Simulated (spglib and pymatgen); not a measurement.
The cell below is in an arbitrary setting: basis, origin, orientation and order of atoms are not standard.

```
CELL_PARAMETERS angstrom
     -5.72331    -8.22984    -4.37975
      0.07867     5.52921     9.43877
     -0.04501     2.69734    -5.00968
ATOMIC_POSITIONS crystal
  Ca 0.83271 0.37065 0.86524
  Ca 0.83271 0.11027 0.10486
  Ca 0.33271 0.61027 0.10486
  Ca 0.33271 0.87065 0.86524
  H  0.58271 0.99046 0.73505
  H  0.58271 0.99046 0.23505
  H  0.08271 0.49046 0.23505
  H  0.08271 0.49046 0.73505
  I  0.33271 0.04067 0.53526
  I  0.83271 0.54067 0.53526
  I  0.83271 0.94025 0.43484
  I  0.33271 0.44025 0.43484
```

Task: Determine the space group and list the independent atoms.

Result: Tetragonal, point group 4/mmm, Pearson symbol tP6; the primitive cell holds 6 atoms. Sites, in one of the equivalent choices of origin:

Space group P4/nmm, origin choice 1 (No. 129); a = b = 4.023 Å, c = 9.343 Å, α = β = γ = 90.00°

| atom | site | symmetry | x | y | z |
|---|---|---|---|---|---|
| Ca | 2c | 4mm | 0.0000 | 0.5000 | 0.1302 |
| H | 2a | -4m2 | 0.0000 | 0.0000 | 0.0000 |
| I | 2c | 4mm | 0.5000 | 0.0000 | 0.3002 |

Structure: Materials Project mp-24204, relaxed with DFT. By spglib and pymatgen, symprec 0.01 Å.
